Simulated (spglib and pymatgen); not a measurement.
# Sr13Al6Si8O: one structure

Space group C2/m (No. 12); a = 22.8972 Å, b = 4.8402 Å, c = 17.5606 Å, α = γ = 90.00°, β = 125.24°

| atom | site | symmetry | x | y | z |
|---|---|---|---|---|---|
| Sr | 4i | m | 0.1939 | 0.0000 | 0.1470 |
| Sr | 4i | m | 0.0023 | 0.0000 | 0.3591 |
| Sr | 4i | m | 0.0015 | 0.0000 | 0.1206 |
| Sr | 4i | m | 0.1935 | 0.0000 | 0.3911 |
| Sr | 4i | m | 0.3152 | 0.5000 | 0.1086 |
| Sr | 4i | m | 0.1546 | 0.0000 | 0.6171 |
| Sr | 2d | 2/m | 0.0000 | 0.5000 | 0.5000 |
| Al | 4i | m | 0.4339 | 0.0000 | 0.1909 |
| Al | 4i | m | 0.0693 | 0.5000 | 0.0525 |
| Al | 4i | m | 0.0725 | 0.5000 | 0.2949 |
| Si | 4i | m | 0.3609 | 0.0000 | 0.0162 |
| Si | 4i | m | 0.1448 | 0.5000 | 0.2286 |
| Si | 4i | m | 0.3692 | 0.0000 | 0.2661 |
| Si | 4i | m | 0.3671 | 0.0000 | 0.5342 |
| O | 2c | 2/m | 0.5000 | 0.5000 | 0.5000 |

### Question
Which lines does a powder of this crystal give with Ag Kα radiation (λ = 0.560885 Å)?

### Answer
Simulated powder pattern, Ag Kα, λ = 0.560885 Å (kinematic, ideal powder, no thermal factors, no anomalous dispersion; the 30 strongest lines at most, above 1 %, up to 2θ = 30°):

```json
[
 {"2θ (°)": "6.86", "d (Å)": "4.686", "I/Imax (%)": "18", "hkl": "(110)"},
 {"2θ (°)": "8.95", "d (Å)": "3.593", "I/Imax (%)": "29", "hkl": "(-6 0 4)"},
 {"2θ (°)": "8.97", "d (Å)": "3.586", "I/Imax (%)": "29", "hkl": "(004)"},
 {"2θ (°)": "9.89", "d (Å)": "3.252", "I/Imax (%)": "15", "hkl": "(-3 1 4)"},
 {"2θ (°)": "10.05", "d (Å)": "3.202", "I/Imax (%)": "11", "hkl": "(-5 1 1)"},
 {"2θ (°)": "10.32", "d (Å)": "3.117", "I/Imax (%)": "41", "hkl": "(600)"},
 {"2θ (°)": "10.47", "d (Å)": "3.073", "I/Imax (%)": "96", "hkl": "(-5 1 4)"},
 {"2θ (°)": "10.48", "d (Å)": "3.070", "I/Imax (%)": "100", "hkl": "(-1 1 4)"},
 {"2θ (°)": "10.87", "d (Å)": "2.960", "I/Imax (%)": "89", "hkl": "(510)"},
 {"2θ (°)": "12.05", "d (Å)": "2.672", "I/Imax (%)": "32", "hkl": "(-7 1 4)"},
 {"2θ (°)": "12.07", "d (Å)": "2.668", "I/Imax (%)": "32", "hkl": "(114)+(511)"},
 {"2θ (°)": "13.31", "d (Å)": "2.420", "I/Imax (%)": "65", "hkl": "(020)"},
 {"2θ (°)": "14.10", "d (Å)": "2.284", "I/Imax (%)": "11", "hkl": "(-10 0 4)"},
 {"2θ (°)": "14.13", "d (Å)": "2.280", "I/Imax (%)": "17", "hkl": "(404)+(-10 0 5)"},
 {"2θ (°)": "14.68", "d (Å)": "2.195", "I/Imax (%)": "43", "hkl": "(-6 0 8)"},
 {"2θ (°)": "16.06", "d (Å)": "2.007", "I/Imax (%)": "13", "hkl": "(-6 2 4)"},
 {"2θ (°)": "16.07", "d (Å)": "2.006", "I/Imax (%)": "14", "hkl": "(024)"},
 {"2θ (°)": "16.87", "d (Å)": "1.912", "I/Imax (%)": "24", "hkl": "(620)+(-11 1 5)"},
 {"2θ (°)": "16.98", "d (Å)": "1.900", "I/Imax (%)": "12", "hkl": "(-11 1 4)+(-12 0 6)"},
 {"2θ (°)": "17.96", "d (Å)": "1.797", "I/Imax (%)": "11", "hkl": "(-12 0 8)+(207)"},
 {"2θ (°)": "18.29", "d (Å)": "1.765", "I/Imax (%)": "17", "hkl": "(-11 1 8)"},
 {"2θ (°)": "18.32", "d (Å)": "1.762", "I/Imax (%)": "19", "hkl": "(-1 1 8)+(-8 2 6)"},
 {"2θ (°)": "18.99", "d (Å)": "1.700", "I/Imax (%)": "12", "hkl": "(-11 1 1)+(-3 1 9)"},
 {"2θ (°)": "19.46", "d (Å)": "1.660", "I/Imax (%)": "14", "hkl": "(424)+(-10 2 5)"},
 {"2θ (°)": "19.86", "d (Å)": "1.626", "I/Imax (%)": "37", "hkl": "(-6 2 8)"},
 {"2θ (°)": "20.14", "d (Å)": "1.604", "I/Imax (%)": "12", "hkl": "(11 1 0)"},
 {"2θ (°)": "21.63", "d (Å)": "1.495", "I/Imax (%)": "30", "hkl": "(-1 3 4)+(-5 3 4)"},
 {"2θ (°)": "21.82", "d (Å)": "1.481", "I/Imax (%)": "13", "hkl": "(530)"},
 {"2θ (°)": "22.42", "d (Å)": "1.442", "I/Imax (%)": "11", "hkl": "(-12 2 8)+(227)"},
 {"2θ (°)": "22.45", "d (Å)": "1.440", "I/Imax (%)": "14", "hkl": "(028)+(134)"}
]
```

Coordinates from mp-581263 of the Materials Project (computed, not measured). Worked out with spglib and pymatgen to 0.01 Å.
